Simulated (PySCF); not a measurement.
Gas-phase reaction: 4 C₃H₆ (propylene) + 6 H ⇌ 3 C₄H₁₀ (n-butane)

Computed with PySCF (xtb for GFN2) and rigid-rotor harmonic-oscillator thermochemistry at 1 bar. Table values come from the NASA 1993 polynomials. S°(298 K) at PBE0/def2-TZVP differs from the NASA 1993 table for C₄H₁₀ (n-butane) (-9 J/mol/K); whether the harmonic model or the table's entry is off was not settled. † marks an energy on the PBE0/def2-TZVP geometry and frequencies; other levels use their own. CCSD(T) freezes the core. 6-31G* has spherical d functions here. Open shells (unrestricted): H (multiplicity 2); the rest are closed-shell singlets. GFN2 has no spin-polarisation term. B3LYP is the form with VWN-RPA correlation. CCSD(T) isn't extrapolated to the basis-set limit. The harmonic model lacks anharmonicity and excited electronic states, which grow with temperature; levels with a mode under 35 cm⁻¹ are left out. Internal rotation in C₃H₆ (propylene), C₄H₁₀ (n-butane) is treated as a harmonic vibration of one conformer, which makes the entropy rough.

log10 K (1 bar standard state):

```
T (K)  table  B3LYP/6-31G*  B3LYP/def2-TZVP†  CCSD(T)/def2-SVP†  GFN2-xTB
-----  -----  ------------  ----------------  -----------------  --------
500    140.7         141.6             134.8              136.0     174.4
800     70.8          70.7              66.4               67.2      91.0
1000    47.4          46.9              43.5               44.2      63.1
1200    31.7          31.0              28.2               28.7      44.4
1800     5.5           4.4               2.7                3.0      13.2
```
Ten kJ in ΔG° is worth 1.04 decades in K at 500 K and 0.29 at 1800 K.
